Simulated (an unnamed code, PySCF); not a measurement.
C3H6Ge, SMILES `C=[CH][Ge][CH3]` (lower singlet; C–C–Ge–C torsion 180°) (charge 0, multiplicity 1). This singlet lies 1.33 eV below the relaxed triplet at the level B3LYP-D3(BJ)/def2-TZVP (PySCF).

The numbers are results of LDA/cc-pVTZ // B3LYP-D3(BJ)/def2-TZVP run with the unnamed code, not measurements.

Input for the unnamed code:
```yaml
crystal:
  periodic: [false, false, false]
  atoms:
    - { symbol: C, position_ang: [2.221657, 0.227469, -0.076374] }
    - { symbol: C, position_ang: [0.88879, 0.259344, -0.176665] }
    - { symbol: Ge, position_ang: [-0.202847, -0.926193, 0.982287] }
    - { symbol: C, position_ang: [-1.990092, -0.327225, 0.280093] }
    - { symbol: H, position_ang: [2.877893, 0.849493, -0.679614] }
    - { symbol: H, position_ang: [2.717578, -0.434986, 0.628118] }
    - { symbol: H, position_ang: [0.442489, 0.94224, -0.89851] }
    - { symbol: H, position_ang: [-2.03516, -0.508144, -0.798871] }
    - { symbol: H, position_ang: [-2.825251, -0.834721, 0.760962] }
    - { symbol: H, position_ang: [-2.095056, 0.75272, 0.426947] }
basis:
  gaussian: { orbitals: cc-pVTZ }
hamiltonian:
  xc: lda
```

Output:

```
Functional definition: SPW92
1209 factors; their error is unknown
mean field evaluation 1: about -59592.1986 eV, gradient 9.1e1 eV
mean field evaluation 2: about -59525.4003 eV, gradient 1.6e2 eV
mean field evaluation 4: about -59610.0961 eV, gradient 2.0e1 eV
mean field evaluation 8: about -59611.1559 eV, gradient 8.1e-1 eV
mean field evaluation 16: about -59611.1430 eV, gradient 5.0e-4 eV
mean field -59611.14302371 eV, -2190.6691002375 hartree, gradient 8.7e-5 eV, S^2 0.000000; 0 other end points of the search recorded, 0 dependent functions left out
reference -59611.14306084 eV, -2190.6691016020 hartree; 28, 28 occupied and 189, 189 virtual orbitals, 1209 factors
Total energy: -59611.14306084 eV, -2190.6691016020 hartree
```
